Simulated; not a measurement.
# What Pb2C (model cell, started as cuprite) distorts into, part 2 of 2

Wanted: the energy along a soft mode of Pb2C (model cell, started as cuprite) and the structure at the end.

DFT PBEsol, scalar-relativistic, plane waves, PAW.

So far, highest frequency on the path or at a solved wavevector (cm⁻¹): step 2 (response at finite wavevector) 418. Also lowest frequency on the path (cm⁻¹): step 2 -279.

The structure was built from a prototype and need not be the compound's stable phase.

## Step 5: Energy along the mode, all amplitudes (two of the runs are shown above)

An imaginary frequency means negative curvature, so the energy should fall and then rise again as anharmonic terms take over.

Numbers from this step:

- depth at the lowest point sampled: 14.76 meV/atom
- largest atomic shift at that point: 0.22 Å

Energy from the parent against largest atomic shift:

| largest atomic shift (Å) | energy from the parent (meV/atom) |
| --- | --- |
| 0.000 | 0 |
| 0.040 | -1.26 |
| 0.080 | -4.22 |
| 0.140 | -9.67 |
| 0.220 | -14.8 |
| 0.320 | -9.99 |
| 0.450 | 24.7 |

Displacement at unit largest shift by atom:

| atom | x (Å) | y (Å) | z (Å) | size |
| --- | --- | --- | --- | --- |
| C1 | 0.00 | 1.00 | 0.00 | 1.00 |
| C2 | 0.00 | -1.00 | 0.00 | 1.00 |
| C3 | 0.00 | 0.00 | 1.00 | 1.00 |
| C4 | 0.00 | 0.00 | -1.00 | 1.00 |
| Pb5 | 0.00 | 0.02 | -0.02 | 0.03 |
| Pb6 | 0.00 | -0.02 | 0.02 | 0.03 |
| Pb7 | 0.00 | -0.02 | -0.02 | 0.03 |
| Pb8 | 0.00 | 0.02 | 0.02 | 0.03 |
| Pb9 | 0.00 | -0.02 | -0.02 | 0.03 |
| Pb10 | 0.00 | 0.02 | 0.02 | 0.03 |
| Pb11 | 0.00 | 0.02 | -0.02 | 0.03 |
| Pb12 | 0.00 | -0.02 | 0.02 | 0.03 |

The lowest of the steps tried is at 0.22 Å, 14.8 meV/atom below the parent; the bottom of the well need not coincide with a step.

## Step 6: Relaxing from the distorted cell

Starting from the lowest point found, all atoms and the cell are let go, so that strain and other modes of the same symmetry can join in.

File input.yaml:

```yaml
crystal:
  lattice:
    - [-5.3121165119, 0.0, 0.0]
    - [0.0, -5.3121165119, -5.3121165119]
    - [0.0, -5.3121165119, 5.3121165119]
  atoms:
    - { symbol: C, position: [0.0, 0.9792926229, -0.0207073771] }
    - { symbol: C, position: [0.0, 0.5207073771, 0.5207073771] }
    - { symbol: C, position: [0.5, -0.0207073771, 0.5207073771] }
    - { symbol: C, position: [0.5, 0.5207073771, -0.0207073771] }
    - { symbol: Pb, position: [0.75, 0.25, 0.4990069232] }
    - { symbol: Pb, position: [0.75, 0.75, 0.0009930768] }
    - { symbol: Pb, position: [0.25, 1.0009930768, 0.25] }
    - { symbol: Pb, position: [0.25, 0.4990069232, 0.75] }
    - { symbol: Pb, position: [0.25, 1.0009930768, 0.75] }
    - { symbol: Pb, position: [0.25, 0.4990069232, 0.25] }
    - { symbol: Pb, position: [0.75, 0.75, 0.4990069232] }
    - { symbol: Pb, position: [0.75, 0.25, 0.0009930768] }
kpoints:
  mp_grid: { grid: [6, 4, 4] }
hamiltonian:
  xc: pbesol
scf:
  occupations: { method: methfessel_paxton, width: 0.15 }
output:
  forces: true
  stress: true
  eigenvalues: true
relax:
  adjacent_minimum: "off"
  f_tol: 0.002
  max_steps: 120
  cell: { stress_tol: 0.03 }
```

Started as:

```
> dft run input.yaml --threads 8 --pin off --max-ram 14336MiB --backend cpu --events-out ev --progress --plain --runs-dir out
```

Numbers of over 12 decimals in the logs are rounded to 6 here.

The program printed:

```text
[...]
Crystal: 12 atoms, lattice volume = 299.801 Å³
Basis set: ecut = 420 eV, 5913 PW (Γ), exchange–correlation on 72×108×108 points (8 copies of the dense FFT grid, shifted against one another)
Bands: 77, of which v1, the nominal top of the filled ones, is band 64 counted from 1 (63 counted from 0)
Symmetry: 8 space group operations
[...]
k-points: 24 of 96
[...]
SCF iter   1: F=—  HF=-95008.589872 eV  |F-HF|=—  |Δ(HF+E_count)|=         —  Δρ=7.16e-3  dr2=2.73e-1  ethr=1.77e-3  ⟨swp⟩=8.2  Hψ=7977  notcnv=0
[...]
SCF iter   7: F=-95008.542190 eV  HF=-95008.542190 eV  |F-HF|=3.99e-8  |Δ(HF+E_count)|=   2.88e-8  S|Δr|=    0.00e0  Δρ=3.61e-6  dr2=9.92e-8  ethr=7.81e-11  ⟨swp⟩=14.5  Hψ=10808  notcnv=0
SCF 1 converged in 7 iterations: F = -95008.542190 eV  dr2 = 9.92e-8
[...]
relax step   1: F+E_penalty+E_count = -95008.54219034 eV  Δ(F+E_penalty+E_count) = +0.000e0 eV  max|allowed force component| = 2.638e-1 eV/Å  Δτ_max = 0.0000 Å  P = +0.462 GPa  Ω = 299.801 Å³  (7 SCF iters, dr2 threshold 1.00e-7 eV, accepted)
Crystal: 12 atoms, lattice volume = 299.063 Å³
[...]
SCF iter   7: F=-95008.922811 eV  HF=-95008.922812 eV  |F-HF|=1.20e-7  |Δ(HF+E_count)|=   2.50e-7  S|Δr|=    0.00e0  Δρ=7.27e-6  dr2=3.10e-7  ethr=9.37e-10  ⟨swp⟩=10.5  Hψ=9543  notcnv=0
SCF 2 converged in 7 iterations: F = -95008.922811 eV  dr2 = 3.10e-7
relax step   2: F+E_penalty+E_count = -95008.92281147 eV  Δ(F+E_penalty+E_count) = -3.806e-1 eV  max|allowed force component| = 3.119e-1 eV/Å  Δτ_max = 0.1948 Å  P = +0.243 GPa  Ω = 299.063 Å³  energy of the carried Pulay correction = +3.671e-4 eV  (7 SCF iters, dr2 threshold 1.20e-6 eV, accepted)
Crystal: 12 atoms, lattice volume = 298.784 Å³
[...]
SCF iter   7: F=-95009.125185 eV  HF=-95009.125186 eV  |F-HF|=3.62e-7  |Δ(HF+E_count)|=   1.23e-7  S|Δr|=    0.00e0  Δρ=8.58e-6  dr2=8.74e-7  ethr=9.37e-10  ⟨swp⟩=9.9  Hψ=8970  notcnv=0
SCF 3 converged in 7 iterations: F = -95009.125185 eV  dr2 = 8.74e-7
[...]
relax step   3: F+E_penalty+E_count = -95009.12518521 eV  Δ(F+E_penalty+E_count) = -2.024e-1 eV  max|allowed force component| = 2.255e-1 eV/Å  Δτ_max = 0.1990 Å  P = +0.467 GPa  Ω = 298.784 Å³  energy of the carried Pulay correction = +5.061e-4 eV  (7 SCF iters, dr2 threshold 1.20e-6 eV, accepted)
[...]
relax step   4: F+E_penalty+E_count = -95009.14009465 eV  Δ(F+E_penalty+E_count) = -1.491e-2 eV  max|allowed force component| = 1.514e-1 eV/Å  Δτ_max = 0.1070 Å  P = -0.689 GPa  Ω = 303.087 Å³  energy of the carried Pulay correction = -1.623e-3 eV  (7 SCF iters, dr2 threshold 1.20e-6 eV, accepted)
[...]
relax step   5: F+E_penalty+E_count = -95009.16361347 eV  Δ(F+E_penalty+E_count) = -2.352e-2 eV  max|allowed force component| = 1.042e-1 eV/Å  Δτ_max = 0.0141 Å  P = -0.186 GPa  Ω = 300.207 Å³  energy of the carried Pulay correction = -2.014e-4 eV  (5 SCF iters, dr2 threshold 1.20e-6 eV, accepted)
[...]
relax step   6: F+E_penalty+E_count = -95009.17458686 eV  Δ(F+E_penalty+E_count) = -1.097e-2 eV  max|allowed force component| = 5.428e-2 eV/Å  Δτ_max = 0.0378 Å  P = +0.005 GPa  Ω = 299.748 Å³  energy of the carried Pulay correction = +2.600e-5 eV  (6 SCF iters, dr2 threshold 6.79e-7 eV, accepted)
[...]
relax step   7: F+E_penalty+E_count = -95009.17715706 eV  Δ(F+E_penalty+E_count) = -2.570e-3 eV  max|allowed force component| = 7.500e-3 eV/Å  Δτ_max = 0.0093 Å  P = +0.079 GPa  Ω = 299.297 Å³  energy of the carried Pulay correction = +2.506e-4 eV  (6 SCF iters, dr2 threshold 1.84e-7 eV, accepted)
[...]
relax step   8: F+E_penalty+E_count = -95009.17724547 eV  Δ(F+E_penalty+E_count) = -8.841e-5 eV  max|allowed force component| = 1.793e-3 eV/Å  Δτ_max = 0.0014 Å  P = +0.010 GPa  Ω = 299.692 Å³  energy of the carried Pulay correction = +5.411e-5 eV  (5 SCF iters, dr2 threshold 2.16e-8 eV, accepted)
[...]
relax step   9: F+E_penalty+E_count = -95009.17724046 eV  Δ(F+E_penalty+E_count) = +5.004e-6 eV  max|allowed force component| = 1.472e-3 eV/Å  Δτ_max = 0.0007 Å  P = +0.000 GPa  Ω = 299.759 Å³  energy of the carried Pulay correction = +2.081e-5 eV  (8 SCF iters, accepted)
[...]
SCF iter   5: F=-95009.177734 eV  HF=-95009.177734 eV  |F-HF|=1.46e-11  |Δ(HF+E_count)|=  1.46e-11  S|Δr|=    0.00e0  Δρ=3.98e-8  dr2=8.24e-12  ethr=1.00e-12  ⟨swp⟩=5.0  Hψ=5876  notcnv=0
SCF 10 converged in 5 iterations: F = -95009.177734 eV  dr2 = 8.24e-12
relax step  10: F+E_penalty+E_count = -95009.17773364 eV  Δ(F+E_penalty+E_count) = -4.932e-4 eV  max|allowed force component| = 1.486e-3 eV/Å  Δτ_max = 0.0000 Å  P = +0.002 GPa  Ω = 299.759 Å³  stress off target by 1.65e-2 GPa  SCF on the basis re-selected at this cell (its energy is not comparable with the rows above)  (5 SCF iters)
basis re-selected at this cell: Δ(F+E_penalty+E_count) = -4.932e-4 eV, ΔP = +0.002 GPa vs the last step (what re-selecting the basis moved, of the pressure what is left beyond the Pulay correction that the steps carried, after the strain that the cell walked since its last selection, with what the two solves' SCF thresholds leave and, on support functions, any second-order correction that the steps lacked; it is no m [...]
SCF converged after 5 iterations
[...]
Free energy (F): -95009.177734 eV
[...]
Internal energy: -95009.171140 eV  (E = F + TS)
E sigma→0 (E₀):  -95009.176085 eV
Entropy (-TS):   -0.006593 eV (-0.549 meV/atom)
Fermi energy:    8.956863 eV
[...]
--- Forces (eV/Å), atoms counted from 1 ---
  atom   1  C      0.00000000     0.00148602     0.00000000
  atom   2  C      0.00000000    -0.00148602    -0.00000000
  atom   3  C      0.00000000     0.00000000     0.00148602
  atom   4  C      0.00000000    -0.00000000    -0.00148602
  atom   5  Pb    -0.00000000    -0.00002426     0.00002426
  atom   6  Pb     0.00000000    -0.00005433     0.00005433
  atom   7  Pb    -0.00000000     0.00002426     0.00002426
  atom   8  Pb     0.00000000     0.00005433     0.00005433
  atom   9  Pb    -0.00000000    -0.00005433    -0.00005433
  atom  10  Pb    -0.00000000    -0.00002426    -0.00002426
  atom  11  Pb    -0.00000000     0.00005433    -0.00005433
  atom  12  Pb     0.00000000     0.00002426    -0.00002426
  max |Σ_I F_I| component: 1.81e-16 eV/Å
--- Stress (GPa, compression-positive) ---
       -0.016532       0.000000      -0.000000
        0.000000       0.010536       0.000000
       -0.000000       0.000000       0.010536
  P = ⅓ Tr σ = 0.0015 GPa (0.015 kbar)
--- Band table (eV; the first three rows and the last of 24) ---
  k-point 0: bands = [... 60 lower, 7.2118, 7.4481, 8.2327, 9.7267, 10.1353, 10.1353, 10.5575, 10.7642, ... 9 higher]
  k-point 1: bands = [... 60 lower, 7.6507, 7.8243, 8.5139, 8.9529, 9.3591, 9.5850, 9.9894, 10.4139, ... 9 higher]
  k-point 2: bands = [... 60 lower, 7.7535, 8.0327, 8.4548, 8.6959, 8.8468, 9.3985, 9.4166, 9.9936, ... 9 higher]
  k-point 23: bands = [... 60 lower, 7.6001, 7.6787, 7.6787, 7.6908, 9.8498, 10.5076, 10.5076, 10.8475, ... 9 higher]
--- Relaxed structure (9 steps of the walk, 9 accepted, 1 SCFs on fresh bases) ---
  F+E_penalty+E_count = -95009.17773364 eV   max|allowed force component| = 1.486e-3 eV/Å   (the final SCF, on the basis selected at the relaxed cell)
  cell:  # Å, volume = 299.7589 Å³
    - [-5.195401, 0, 0]
    - [0, -5.371079, -5.371079]
    - [0, -5.371079, 5.371079]
  atoms:
    - { symbol: C, position: [0, 0.977460, -0.022540] }
    - { symbol: C, position: [0, 0.522540, 0.522540] }
    - { symbol: C, position: [0.500000, -0.022540, 0.522540] }
    - { symbol: C, position: [0.500000, 0.522540, -0.022540] }
    - { symbol: Pb, position: [0.75, 0.250000, 0.466228] }
    - { symbol: Pb, position: [0.75, 0.75, 0.043183] }
    - { symbol: Pb, position: [0.250000, 1.033772, 0.250000] }
    - { symbol: Pb, position: [0.250000, 0.456817, 0.75] }
    - { symbol: Pb, position: [0.250000, 1.043183, 0.750000] }
    - { symbol: Pb, position: [0.250000, 0.466228, 0.250000] }
    - { symbol: Pb, position: [0.75, 0.75, 0.456817] }
    - { symbol: Pb, position: [0.75, 0.250000, 0.033772] }
```

It took 82 s on 8 threads of Arm Neoverse V2, shared host; peak memory 1.4 GiB; 10 min of CPU time.

Relaxation path:

| step | energy less that of the first step (eV) | largest force component (eV/Å) | pressure (GPa) | volume (Å³) |
| --- | --- | --- | --- | --- |
| 1 | 0.0000 | 0.2638 | 0.46 | 299.80 |
| 2 | -0.3806 | 0.3119 | 0.24 | 299.06 |
| 3 | -0.5830 | 0.2255 | 0.47 | 298.78 |
| 4 | -0.5979 | 0.1514 | -0.69 | 303.09 |
| 5 | -0.6214 | 0.1042 | -0.19 | 300.21 |
| 6 | -0.6324 | 0.0543 | 0.01 | 299.75 |
| 7 | -0.6350 | 0.0075 | 0.08 | 299.30 |
| 8 | -0.6351 | 0.0018 | 0.01 | 299.69 |
| 9 | -0.6351 | 0.0015 | 0.00 | 299.76 |
| 10* | -0.6355 | 0.0015 | 0.00 | 299.76 |

Relaxation steps marked * repeat the geometry before them on a plane-wave basis chosen anew for their cell, so energy and pressure can jump there.

The run keeps the 8 symmetry operations that it works with, so distortions that break them were not tested.

| cell as run | before | after | change |
| --- | --- | --- | --- |
| a (Å) | 5.312 | 5.195 | -2.2 % |
| b (Å) | 7.512 | 7.596 | +1.1 % |
| c (Å) | 7.512 | 7.596 | +1.1 % |
| volume (Å³/atom) | 24.98 | 24.98 | -0.0 % |

The atoms that moved most (Å, as changes of fractional coordinates times the final cell):

| atom | dx | dy | dz | length |
| --- | --- | --- | --- | --- |
| Pb9 | 0.000 | -0.227 | -0.227 | 0.320 |
| Pb8 | 0.000 | 0.227 | 0.227 | 0.320 |
| Pb11 | 0.000 | 0.227 | -0.227 | 0.320 |
| Pb6 | 0.000 | -0.227 | 0.227 | 0.320 |
| Pb7 | 0.000 | -0.176 | -0.176 | 0.249 |
| Pb5 | 0.000 | 0.176 | -0.176 | 0.249 |
| Pb10 | 0.000 | 0.176 | 0.176 | 0.249 |
| Pb12 | 0.000 | -0.176 | 0.176 | 0.249 |

The relaxed structure:

```
C Pb
1.0
    -5.19540    0.00000    0.00000
     0.00000   -5.37108   -5.37108
     0.00000   -5.37108    5.37108
C Pb
4 8
Direct
  0.00000 0.97746 0.97746
  0.00000 0.52254 0.52254
  0.50000 0.97746 0.52254
  0.50000 0.52254 0.97746
  0.75000 0.25000 0.46623
  0.75000 0.75000 0.04318
  0.25000 0.03377 0.25000
  0.25000 0.45682 0.75000
  0.25000 0.04318 0.75000
  0.25000 0.46623 0.25000
  0.75000 0.75000 0.45682
  0.75000 0.25000 0.03377
```

This step gave:

```
pressure : 0.001513 GPa
```

The distorted start has space group P4_222; the relaxation ends in P4_222.

## Step 7: Results

| Property | Result |
| --- | --- |
| unstable mode of the parent | q = (0, -0.5, -0.5), 278i cm⁻¹ |
| depth at the lowest point sampled | 14.8 meV/atom |
| largest atomic shift at that point | 0.22 Å |
| space group reached (within 0.01 Å) | P4_222 |
| energy gained over the parent (first relaxation, on the mesh of the frozen mode) | 67.5 meV/atom |
| volume per atom, phase reached | 25.0 Å³ |

**Reading.** Along this mode the structure falls into P4_222, 67.5 meV/atom below the parent. At the parent's cell the well is 14.76 meV/atom deep on the steps tried, with its lowest point at a shift of 0.22 Å. Relaxing atoms and cell changes the gain by +52.79 meV/atom against the lowest step (energies at zero smearing). Most of the total comes from this relaxation. The modes of the phase reached were not computed on this path. Of the 6 patterns followed to their end from this parent, this one ends 13.8 meV/atom above the lowest, P222. Each path keeps the symmetry of its pattern, so a lower phase may lie along a pattern not tried. With no gap, or one that is small against the smearing, the frequencies hang on the k mesh and the smearing, most of all near Kohn anomalies. Spin-orbit coupling is left out, which can matter for the heavy elements here. The starting cell was built on a prototype and not taken from a measurement, so the phase need not exist.

[Logs are printed without paths, hosts, clocks, repeated set-up lines and the standing remarks that a program may print on its own settings, such as how far it seeks lower states.]

[Hosts, paths, dates, database ids (printed as entryN), source tags and the programs' standing remarks are cut or masked in the printed files.]
